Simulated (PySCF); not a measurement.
Gas-phase reaction: 4 CH2Cl2 + 2 HCl = 5 Cl2 + C4H10 (n-butane)

Energies from PySCF (xtb for GFN2), thermal terms from the rigid-rotor harmonic-oscillator model, ideal gas at 1 bar. The comparison is the NASA 1993 polynomial table, which mixes measured and estimated data. S°(298 K) at PBE0/def2-TZVP differs from the NASA 1993 table for C4H10 (n-butane) (-9 J/mol/K); whether the harmonic model or the table's entry is off was not settled. † marks an energy on the PBE0/def2-TZVP geometry and frequencies; other levels use their own. All species are closed-shell singlets. B3LYP is the form with VWN-RPA correlation. The harmonic model lacks anharmonicity and excited electronic states, which grow with temperature; levels with a mode under 35 cm⁻¹ are left out. Internal rotation in C4H10 (n-butane) is treated as a harmonic vibration of one conformer, which makes the entropy rough.

ΔH° and ΔS° at 298 K: table 440 kJ, -30 J/K; B3LYP/def2-TZVP† 407 kJ, -39 J/K; GFN2-xTB 111 kJ, -42 J/K; HF/def2-TZVP† 477 kJ, -39 J/K; M06-2X/def2-TZVP† 434 kJ, -39 J/K; PBE/def2-SVP 439 kJ, -37 J/K.

With the heat capacities included, give log10 K at 800, 1000, 1200, 1400, 2500 K for each.


```
T (K)  table  B3LYP/def2-TZVP†  GFN2-xTB  HF/def2-TZVP†  M06-2X/def2-TZVP†  PBE/def2-SVP
-----  -----  ----------------  --------  -------------  -----------------  ------------
800    -30.2             -28.7      -9.6          -33.3              -30.4         -30.6
1000   -24.5             -23.4      -8.2          -27.0              -24.7         -24.9
1200   -20.6             -19.8      -7.3          -22.8              -20.9         -21.0
1400   -17.8             -17.2      -6.6          -19.9              -18.2         -18.3
2500   -10.5             -10.4      -4.9          -11.9              -11.0         -11.0
```
Ten kJ in ΔG° is worth 0.65 decades in K at 800 K and 0.21 at 2500 K. Holding ΔH° and ΔS° at their 298 K values would give -10.8 (table), -10.6 (B3LYP/def2-TZVP†), -4.5 (GFN2-xTB) at 2500 K.
